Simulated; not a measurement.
Input and output of a self-consistent single point for a (100) slab of Mg3Al (parent structure as set up here; 8 atoms in the cell).

Computed with PBEsol, default PAW files made with PBE (plane waves).

```xyz
8
Lattice="4.2182 0.0000 0.0000 0.0000 4.2182 0.0000 0.0000 0.0000 16.4459" Properties=species:S:1:pos:R:3 pbc="T T T"
Mg     2.1091     2.1091     7.1486
Mg     2.1091     0.0000     5.0000
Mg     0.0000     2.1091     5.0000
Mg     2.1091     2.1091    11.4459
Mg     2.1091     0.0000     9.2973
Mg     0.0000     2.1091     9.2973
Al     0.0000     0.0000     7.1486
Al     0.0000     0.0000    11.4459
```

Reference input (self-consistent single point, DFT, PBE, plane waves, default PAW files): basis.ecutwfc = 30.9 Ry; kpoints.mp_grid.grid = 5 5 1; hamiltonian.xc = pbe; hamiltonian.pseudopotentials = {kind: paw} (the program's default PAW files); scf.occupations.method = gaussian; scf.occupations.width = 0.0073 Ry; efield.axis = 3; efield.dipole_correction = true. This run's input differs from it in these lines:

Input for the program:
```diff
@@ -20,3 +20,3 @@
 hamiltonian:
-  xc: pbe
+  xc: pbesol
   pseudopotentials:
```

Output (repeated stretches shortened):

```
SCF iter   1: F=—  HF=-12519.222705 eV  |F-HF|=—  |Δ(HF+E_count)|=         —  Δρ=3.26e-3  dr2=3.28e-1  ethr=1.77e-3  p=-0.070 e·Å  D=-4.34e-2 V/Å  ΔV_dip=0.71 eV  dr2_dipole=1.31e-1  V_vac-E_F(+/−)=4.47/3.76 eV  ⟨swp⟩=13.8  Hψ=1366  notcnv=0
all-band conjugate gradients solve this SCF's bands
efield: sawtooth ramp at fractional position 0.9500 (placed from the atoms, in the widest stretch of the axis that holds none …
   [... lines left out ...]
WARN: efield: at this solve's end the planar-averaged density reaches 9.41e-4 e/Å³ inside the ramp window [0.8892, 0.1108] (bound 1e-5 e/Å³) …
SCF 1 converged in 8 iterations: F = -12519.184360 eV  dr2 = 1.61e-8
Free energy (F): -12519.184360 eV
Internal energy: -12519.157255 eV  (E = F + TS)
E sigma→0 (E₀):  -12519.170808 eV
Entropy (-TS):   -0.027105 eV (-3.388 meV/atom)
Fermi energy:    1.885081 eV
Dipole field:    D = -0.014148 V/Å  (p = -0.022879 e·Å, saw-weighted, corrected)
Work function:   Φ+ = withheld (plateau slope 7.1e-2 eV/Å)   Φ− = withheld (plateau slope 9.2e-2 eV/Å)
Levels:          The Fermi level and band energies are counted from a zero that moves with the ramp; work functions are not
Vacuum region:   at the solve's end the planar-averaged density reaches 9.41e-4 e/Å³ inside the ramp window [0.8892, 0.1108] (bound 1e-5 e/Å³)
--- Forces (eV/Å), atoms counted from 1 ---
  atom   1  Mg     0.00000000     0.00000000    -0.07915355
  atom   2  Mg     0.00000000     0.00000000    -0.18160396
  atom   3  Mg     0.00000000     0.00000000    -0.18160396
  atom   4  Mg     0.00000000     0.00000000     0.60808685
  atom   5  Mg     0.00000000     0.00000000     0.13098847
  atom   6  Mg     0.00000000     0.00000000     0.13098847
  atom   7  Al     0.00000000     0.00000000    -0.14768615
  atom   8  Al    -0.00000000     0.00000000    -0.27978776
```

The run converged in 8 iterations. Against the reference run the largest force goes from 0.651 to 0.608 eV/Å.

The starting cell was generated: these elements placed on a structure prototype, without a prior relaxation; it need not be a known phase or ordering of this composition. The slab is cut from that crystal, and its faces are unrelaxed. Its lattice was rescaled in the plane by a random factor within 2.5 % of one.
